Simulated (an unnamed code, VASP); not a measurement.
# InBiTe2 in two plane-wave programs, part 2 of 2

Aim: how closely do two programs agree when they are given the same cell, functional and k mesh? The cell is invented: As first built, before any earlier steps moved the atoms (in the runner's words): it takes the BiTe structure with some of its atoms replaced by other elements, volume scaled by an estimate. It may not be a known or stable phase. The cell is taken from a series of VASP runs on this material, whose earlier steps may have relaxed, scaled or displaced it; both programs get it as it stands.

VASP 6.6.1 and the unnamed code.

So far: The structure; VASP: relaxation of cell and atoms, LDA.

### 3. The unnamed code: relaxation of cell and atoms, LDA

Level of this step: the unnamed code beside VASP: Kohn-Sham DFT, plane waves, LDA (unnamed code).

The unnamed code runs on its default PAW (the set named soft_2) files.

The same cell, functional (in two slightly different forms), mesh and smearing now go to the unnamed code, which takes its cutoff from its data sets.

File input.yaml:

```yaml
crystal:
  lattice:
    - [4.4565597672, 1.15839e-05, 0.3614712426]
    - [2.87087e-05, 4.4817143177, -0.0001779809]
    - [-0.5870906779, -0.0002444074, 6.1152375406]
  atoms:
    - { symbol: Bi, position: [0.9997075021, 0.9974423296, 0.4996444368] }
    - { symbol: Te, position: [0.4995923138, 0.4983045368, 0.4993454421] }
    - { symbol: Te, position: [0.9999015134, 0.9993624093, 1.36071e-05] }
    - { symbol: In, position: [0.5011346707, 0.5000477243, 0.000437514] }
hamiltonian:
  xc: lda
  pseudopotentials: { kind: paw }
kpoints:
  mp_grid: { grid: [5, 5, 4] }
scf:
  occupations: { method: gaussian, width: 0.05 }
relax:
  f_tol: 0.01
  max_steps: 60
  cell: { stress_tol: 0.05 }
output:
  forces: true
  stress: true
  write_density: true
  write_potential: true
  elf: true
  volumetric_format: npy
```

Command:

```console
> dft run input.yaml --threads 4 --pin off --max-ram 9216MiB --backend cpu --events-out ev --progress --plain --runs-dir out
```

Numbers of over 12 decimals in the logs are rounded to 6 here.

Log:

```text
Engine: dft, aarch64-unknown-linux-gnu
Pseudopotentials: kind: paw
Pseudopotential: Bi, paw, valence charge 15, recommended cutoff 420 eV (normal), Bi.paw
Pseudopotential: Te, paw, valence charge 16, recommended cutoff 420 eV (normal), Te.paw
Pseudopotential: In, paw, valence charge 13, recommended cutoff 420 eV (normal), In.paw
Functional definition: SPW92
  exchange = slater_x
  correlation = pw_c
Crystal: 4 atoms, lattice volume = 123.091 Å³
Basis set: ecut = 420 eV, 2435 PW (Γ)
Bands: 36, of which v1, the nominal top of the filled ones, is band 30 counted from 1 (29 counted from 0)
Symmetry: 1 space group operations
Space group: P1 (ITA 1), of the structure as read, at distance tolerance 5.0e-5 Å
k-points: 51 of 100 (time reversal used)
Non-local potential: Bi, projectors of the file, l = 0: 2, l = 1: 2, l = 2: 2, l = 3: 2
Non-local potential: Te, projectors of the file, l = 0: 2, l = 1: 2, l = 2: 2, l = 3: 2
Non-local potential: In, projectors of the file, l = 0: 2, l = 1: 2, l = 2: 2, l = 3: 2
PAW form: soft (Blöchl's): semilocal exchange-correlation on the pseudo side does not see the compensation charge
PAW frozen core: Bi, regenerated for the run's functional, and the local potential with it (the file was generated under x = pbe(κ = 0.804, μ = 0.219515), c = pbe(β = 0.066725))
PAW frozen core: Te, regenerated for the run's functional, and the local potential with it (the file was generated under x = pbe(κ = 0.804, μ = 0.219515), c = pbe(β = 0.066725))
PAW frozen core: In, regenerated for the run's functional, and the local potential with it (the file was generated under x = pbe(κ = 0.804, μ = 0.219515), c = pbe(β = 0.066725))
PAW one-centre angular grid: Bi, 590 points (default); XC on 64 Gauss nodes
PAW one-centre angular grid: Te, 590 points (default); XC on 64 Gauss nodes
PAW one-centre angular grid: In, 590 points (default); XC on 64 Gauss nodes
Initial density: superposition of atomic densities (neutral atoms: chi_scale 0, normalization atom), corrected by the library's trained network
Initial wavefunctions: pseudopotential atomic-orbital guess
Functional: x = slater, c = lda
SCF iter   1: F=—  HF=-31198.259774 eV  |F-HF|=—  |Δ(HF+E_count)|=         —  Δρ=5.50e-3  dr2=2.62e-2  ethr=1.77e-3  ⟨swp⟩=7.8  Hψ=8366  notcnv=0
preconditioner: auto → Kerker (q_TF=auto, 2.420 Å⁻¹)  [metal: Δε(μ)=0.002 eV  Ē_g=11.267 eV  σ=0.050 eV  W_gap=0.02  n_scr=28 (ndim 8)  ℏωp=18.3 eV  f_vac=0.009  D(μ)=3.07/eV (n_scr^D=20)]
SCF iter   2: F=—  HF=-31198.250787 eV  |F-HF|=—  |Δ(HF+E_count)|=   8.99e-3  Δρ=2.83e-3  dr2=7.63e-3  ethr=4.36e-5  ⟨swp⟩=2.0  Hψ=2837  notcnv=0  defer=16
SCF iter   3: F=—  HF=-31198.248701 eV  |F-HF|=—  |Δ(HF+E_count)|=   2.09e-3  Δρ=5.21e-4  dr2=4.38e-4  ethr=1.27e-5  ⟨swp⟩=2.5  Hψ=3008  notcnv=0  defer=16
SCF iter   4: F=—  HF=-31198.248607 eV  |F-HF|=—  |Δ(HF+E_count)|=   9.42e-5  Δρ=1.82e-4  dr2=5.90e-5  ethr=7.30e-7  ⟨swp⟩=2.0  Hψ=3020  notcnv=0  defer=16
SCF iter   5: F=—  HF=-31198.248588 eV  |F-HF|=—  |Δ(HF+E_count)|=   1.92e-5  Δρ=5.00e-5  dr2=5.79e-6  ethr=9.83e-8  ⟨swp⟩=2.0  Hψ=3023  notcnv=0  defer=16
SCF iter   6: F=—  HF=-31198.248587 eV  |F-HF|=—  |Δ(HF+E_count)|=   5.36e-7  Δρ=1.45e-5  dr2=5.13e-7  ethr=9.64e-9  ⟨swp⟩=2.0  Hψ=2217  notcnv=0  defer=16
SCF iter   7: F=—  HF=-31198.248587 eV  |F-HF|=—  |Δ(HF+E_count)|=   6.50e-8  Δρ=5.04e-6  dr2=1.17e-7  ethr=1.67e-10  ⟨swp⟩=9.9  Hψ=13894  notcnv=0
SCF iter   8: F=-31198.248587 eV  HF=-31198.248587 eV  |F-HF|=3.00e-9  |Δ(HF+E_count)|=   2.23e-8  Δρ=1.90e-6  dr2=7.10e-9  ethr=1.67e-10  ⟨swp⟩=9.1  Hψ=11752  notcnv=0
SCF 1 converged in 8 iterations: F = -31198.248587 eV  dr2 = 7.10e-9
  greatest PAW one-centre occupation: 0.999 electrons in one spin orbital (limit 2), on the Te atom at site 2 (counted from 0), in its partial waves of l = 2
relax step   1: F+E_penalty+E_count = -31198.24858694 eV  Δ(F+E_penalty+E_count) = +0.000e0 eV  max|allowed force component| = 2.154e-2 eV/Å  Δτ_max = 0.0000 Å  P = -0.175 GPa  Ω = 123.091 Å³  (8 SCF iters, dr2 threshold 1.00e-7 eV, accepted)
[... from here on, the SCF cycles and remarks between the steps are left out ...]
relax step   2: F+E_penalty+E_count = -31198.26959280 eV  Δ(F+E_penalty+E_count) = -2.101e-2 eV  max|allowed force component| = 4.910e-3 eV/Å  Δτ_max = 0.0057 Å  P = +0.071 GPa  Ω = 122.184 Å³  energy of the carried Pulay correction = +1.827e-4 eV  (6 SCF iters, dr2 threshold 4.00e-7 eV, accepted)
relax step   3: F+E_penalty+E_count = -31198.27145302 eV  Δ(F+E_penalty+E_count) = -1.860e-3 eV  max|allowed force component| = 1.963e-3 eV/Å  Δτ_max = 0.0017 Å  P = -0.047 GPa  Ω = 122.419 Å³  energy of the carried Pulay correction = +1.350e-4 eV  (5 SCF iters, dr2 threshold 1.17e-7 eV, accepted)
relax step   4: F+E_penalty+E_count = -31198.27756485 eV  Δ(F+E_penalty+E_count) = -6.112e-3 eV  max|allowed force component| = 6.293e-3 eV/Å  Δτ_max = 0.0044 Å  P = -0.144 GPa  Ω = 122.524 Å³  energy of the carried Pulay correction = +1.140e-4 eV  (5 SCF iters, dr2 threshold 4.00e-7 eV, accepted)
relax step   5: F+E_penalty+E_count = -31198.25582245 eV  Δ(F+E_penalty+E_count) = +2.174e-2 eV  max|allowed force component| = 5.807e-2 eV/Å  Δτ_max = 0.0216 Å  P = +0.175 GPa  Ω = 120.918 Å³  energy of the carried Pulay correction = +4.416e-4 eV  (6 SCF iters, dr2 threshold 4.00e-7 eV, rejected (line search))
relax step   6: F+E_penalty+E_count = -31198.27849377 eV  Δ(F+E_penalty+E_count) = -9.289e-4 eV  max|allowed force component| = 8.247e-2 eV/Å  Δτ_max = 0.0330 Å  P = +0.062 GPa  Ω = 121.873 Å³  energy of the carried Pulay correction = +2.459e-4 eV  (11 SCF iters, accepted)
relax step   7: F+E_penalty+E_count = -31198.28118159 eV  Δ(F+E_penalty+E_count) = -2.688e-3 eV  max|allowed force component| = 3.169e-3 eV/Å  Δτ_max = 0.0310 Å  P = -0.006 GPa  Ω = 122.042 Å³  energy of the carried Pulay correction = +2.115e-4 eV  (4 SCF iters, dr2 threshold 4.00e-7 eV, accepted)
relax step   8: F+E_penalty+E_count = -31198.28102520 eV  Δ(F+E_penalty+E_count) = +1.564e-4 eV  max|allowed force component| = 3.214e-3 eV/Å  Δτ_max = 0.0000 Å  P = -0.009 GPa  Ω = 122.042 Å³  stress off target by 2.02e-2 GPa  SCF on the basis re-selected at this cell (its energy is not comparable with the rows above)  (6 SCF iters)
basis re-selected at this cell: Δ(F+E_penalty+E_count) = +1.564e-4 eV, ΔP = -0.003 GPa vs the last step (what re-selecting the basis moved, of the pressure what is left beyond the Pulay correction that the steps carried, after the strain that the cell walked since its last selection, with what the two solves' SCF thresholds leave and, on support functions, any second-order correction that the steps lacked; it is no measure of the basis error at this ecutwfc). The dense FFT grid was sized anew with the basis: this SCF ran on 30×32×45 points, the steps before it on 30×30×45, so part of this shift can come from that change (see relax.cell in the input reference). [rest of the remark cut]
SCF converged after 6 iterations
Free energy (F): -31198.281025 eV
Harris-Foulkes:  -31198.281025 eV  (|F-HF|=7.28e-12)
Internal energy: -31198.279305 eV  (E = F + TS)
E sigma→0 (E₀):  -31198.280165 eV
Entropy (-TS):   -0.001720 eV (-0.430 meV/atom)
Fermi energy:    9.702336 eV
--- Per-component energies (eV) ---
  E_band       = -629.197462
  E_kinetic    = 910.104751
  E_local      = -5005.410403  (includes V_loc(G=0)·N_el)
  E_nonlocal   = 324.596587
  E_hartree    = 2476.298655
  E_xc         = -613.864419
  E_vxc        = -457.933974  (∫ρ·V_xc dr)
  E_paw        = -23385.525331  (= ΣΔE_a)
  E_vpaw       = -1353.150807  (= ΣTr[D̂ρ^β])
  E_aug_tail   = -0.000922  (compensation charges beyond the density's cutoff)
  E_ewald      = -5906.115196
  E_core_change = 1.636974  (= ΣΔE_core)
  E_smearing   = -0.001720  (= −TS)
  E_closure    = 0.000000  (closes the sum)
  Σ components = -31198.281025   (vs F -31198.281025, Δ=0.00e0)
--- Forces (eV/Å), atoms counted from 1 ---
  atom   1  Bi     0.00012237    -0.00263984    -0.00036614
  atom   2  Te     0.00094287    -0.00290220     0.00062693
  atom   3  Te    -0.00108148     0.00232898    -0.00045113
  atom   4  In     0.00001616     0.00321420     0.00019057
  max |Σ_I F_I| component: 1.15e-6 eV/Å
--- Stress (GPa, compression-positive) ---
       -0.006240      -0.000210      -0.000859
       -0.000210      -0.020222       0.000285
       -0.000859       0.000285      -0.001704
  P = ⅓ Tr σ = -0.0094 GPa (-0.094 kbar)
--- Band table (eV; the first three rows and the last of 51) ---
  k-point 0: bands = [... 26 lower, 6.7987, 7.8225, 7.9295, 8.3600, 12.3785, 12.9493, 13.1268, 13.3675, ... 2 higher]
  k-point 1: bands = [... 26 lower, 6.4608, 7.5798, 8.1351, 9.2781, 11.4178, 12.5563, 12.9369, 13.1181, ... 2 higher]
  k-point 2: bands = [... 26 lower, 7.3051, 7.8254, 7.8751, 8.1877, 11.7868, 12.8676, 12.9638, 13.1447, ... 2 higher]
  k-point 50: bands = [... 26 lower, 6.6604, 7.2070, 7.7761, 9.4031, 10.5643, 11.9208, 12.1977, 13.0323, ... 2 higher]
--- Relaxed structure (7 steps of the walk, 6 accepted, 1 SCFs on fresh bases) ---
  F+E_penalty+E_count = -31198.28102520 eV   max|allowed force component| = 3.214e-3 eV/Å   (the final SCF, on the basis selected at the relaxed cell)
  cell:  # Å, volume = 122.0417 Å³
    - [4.272510, 7.831959569570285e-6, 0.377489]
    - [1.370272068274956e-5, 4.544511, -6.400819868354954e-5]
    - [-0.550727, -8.575686913561608e-5, 6.236814]
  atoms:
    - { symbol: Bi, position: [0.999974, 0.999553, 0.499927] }
    - { symbol: Te, position: [0.499948, 0.499431, 0.499805] }
    - { symbol: Te, position: [1.000205, 0.998332, -9.867760838033063e-5] }
    - { symbol: In, position: [0.500209, 0.497841, -0.000192403] }
```

Run time: 39 s. Hardware: 4 threads of Arm Neoverse V2, shared host; peak memory 0.54 GiB; 2.5 min of CPU time.

### 4. Differences

Known differences besides the potentials themselves: the two LDA forms differ slightly; both relaxations stop at a tolerance, which leaves soft axes loose, and VASP keeps its plane-wave basis; the data sets hold 60 valence electrons in the unnamed code (default PAW (the set named soft_2) files) and 40 in VASP; the cutoff is 420 eV in the unnamed code and 400 eV in VASP; VASP's log shows a relativistic correction to its local exchange, the unnamed code's none; the unnamed code adds a Pulay correction to the stress that steers its cell, VASP none. Total energies have different zeros and are not compared.

Both answers:

| quantity | unnamed code | VASP | difference |
| --- | --- | --- | --- |
| volume (Å³) | 122.04 | 122.21 | -0.14 % |
| edge a after relaxation, in the typed setting (Å) | 4.289 | 4.293 | -0.10 % |
| edge b after relaxation, in the typed setting (Å) | 4.545 | 4.544 | +0.02 % |
| edge c after relaxation, in the typed setting (Å) | 6.261 | 6.264 | -0.05 % |

The walks stopped with -0.01 GPa left in the unnamed code and -0.01 GPa in VASP; each walk ends within a tolerance, so the volume difference is uncertain by about these residues over the bulk modulus, most in soft cells. Found at a tolerance of 0.01 Å, the end structures differ in symmetry: Pmm2 in the unnamed code, P2/m in VASP; the atoms lie within 0.05 Å of each other, which can come from where the walks stopped or from unlike electronic states.

### 5. Summary of results

```
difference in volume (relaxation of cell and atoms, LDA) : -0.14 %
```

The difference in volume is -0.14 % (relaxation of cell and atoms, LDA), within the 1.2 % picked in this series as the mark of a large difference, as far as the stopping tolerances let one tell. Such differences can come from data sets, numerical settings and the points named under the comparisons, not from the functional's error against experiment.

[Lines on the potential files, build, host, timing and source positions are cut from VASP's logs without a mark.]

[Logs are printed without paths, hosts, clocks, repeated set-up lines and the standing remarks that a program may print on its own settings, such as how far it seeks lower states.]

[Hosts, paths, dates, database ids (printed as entryN), source tags and the programs' standing remarks are cut or masked in the printed files.]
